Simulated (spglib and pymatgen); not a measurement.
TaMoN in P4/nmm

Space group P4/nmm, origin choice 1 (No. 129); a = b = 3.095 Å, c = 7.866 Å, α = β = γ = 90.00°

| atom | site | symmetry | x | y | z |
|---|---|---|---|---|---|
| Ta | 2c | 4mm | 0.5000 | 0.0000 | 0.3352 |
| Mo | 2c | 4mm | 0.0000 | 0.5000 | 0.0974 |
| N | 2c | 4mm | 0.0000 | 0.5000 | 0.3764 |

The cell is strained by +2 % along [001]; perpendicular directions and fractional coordinates are kept.

Q: Give the symmetry of the changed crystal and its independent sites.

A: Tetragonal, point group 4/mmm (order 16, from 16), Pearson symbol tP6. Sites in one of the equivalent settings:

Space group P4/nmm, origin choice 1 (No. 129); a = b = 3.0947 Å, c = 8.0233 Å, α = β = γ = 90.00°

```tsv
atom	site	symmetry	x	y	z
Ta	2c	4mm	0.5000	0.0000	0.3352
Mo	2c	4mm	0.0000	0.5000	0.0974
N	2c	4mm	0.0000	0.5000	0.3764
```

Structure: Materials Project mp-9587, relaxed with DFT. Analysis: spglib and pymatgen, 0.01 Å.
